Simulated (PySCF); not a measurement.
Gas-phase reaction: 3 Ga(CH3)3 + H2 → 3 GaH(CH3)2 + C3H8

Energies from PySCF, thermal terms from the rigid-rotor harmonic-oscillator model, ideal gas at 1 bar. † marks an energy on the PBE0/def2-TZVP geometry and frequencies; other levels use their own. CCSD(T) freezes the core. 6-31G* has spherical d functions here. All species are closed-shell singlets. B3LYP is the form with VWN-RPA correlation. Ga: all electrons, no relativistic terms. GaH(CH3)2: computed as isolated molecules; such fragments, hydroxides, amides, oligomers or adducts are transient or little studied in the gas. CCSD(T) isn't extrapolated to the basis-set limit.

```json
[
 {"level": "B3LYP/6-31G*", "ΔH°(298 K), kJ": "(withheld)"},
 {"level": "BLYP/def2-TZVP†", "ΔH°(298 K), kJ": "41"},
 {"level": "CCSD(T)/def2-SVP†", "ΔH°(298 K), kJ": "(withheld)"},
 {"level": "HF/def2-TZVP†", "ΔH°(298 K), kJ": "1"},
 {"level": "M06-2X/def2-TZVP†", "ΔH°(298 K), kJ": "64"},
 {"level": "PBE/def2-SVP", "ΔH°(298 K), kJ": "23"},
 {"level": "PBE0/def2-QZVP†", "ΔH°(298 K), kJ": "(withheld)"},
 {"level": "r2SCAN/def2-TZVP†", "ΔH°(298 K), kJ": "(withheld)"},
 {"level": "ωB97X-V/def2-TZVP†", "ΔH°(298 K), kJ": "39"}
]
```

Problem. Fill in the missing entries.

Solution. 
- B3LYP/6-31G*, ΔH°(298 K), kJ: 20
- CCSD(T)/def2-SVP†, ΔH°(298 K), kJ: 14
- PBE0/def2-QZVP†, ΔH°(298 K), kJ: 39
- r2SCAN/def2-TZVP†, ΔH°(298 K), kJ: 50
